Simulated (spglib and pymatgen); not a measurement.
Y₆FeBi₂ in P-62m

```cif
data_Bi2FeY6
_chemical_formula_sum 'Y6 Fe1 Bi2'
_space_group_name_H-M_alt 'P-62m'
_space_group_IT_number 189
_space_group_name_Hall 'P -6 -2'
_cell_length_a 8.36833
_cell_length_b 8.36833
_cell_length_c 4.21960
_cell_angle_alpha 90.000
_cell_angle_beta 90.000
_cell_angle_gamma 120.000
loop_
_atom_site_label
_atom_site_type_symbol
_atom_site_symmetry_multiplicity
_atom_site_Wyckoff_symbol
_atom_site_fract_x
_atom_site_fract_y
_atom_site_fract_z
_atom_site_occupancy
Y1 Y 3 g 0.76717 0.76717 0.50000 1
Y2 Y 3 f 0.00000 0.60405 0.00000 1
Fe1 Fe 1 a 0.00000 0.00000 0.00000 1
Bi1 Bi 2 d 0.33333 0.66667 0.50000 1
```

**Question.** What layers does a cut along (101) meet, and what is the surface unit cell?

**Answer.** Surface mesh 8.368 Å × 9.372 Å, angle 116.5°, area 70.18 Å². The stacking repeats (up to a lateral shift) every 3.647 Å. Layers (atoms within 0.1 Å grouped), per mesh:

```tsv
layer	height (Å)	atoms	gap to next (Å)
1	0.00	Fe Y	0.61
2	0.61	Bi	0.37
3	0.97	Y	0.47
4	1.44	Y	0.38
5	1.82	Y	0.38
6	2.20	Y	0.47
7	2.67	Y	0.37
8	3.04	Bi	0.61
```

Structure: Materials Project mp-1205841, relaxed with DFT. By spglib and pymatgen, symprec 0.01 Å.
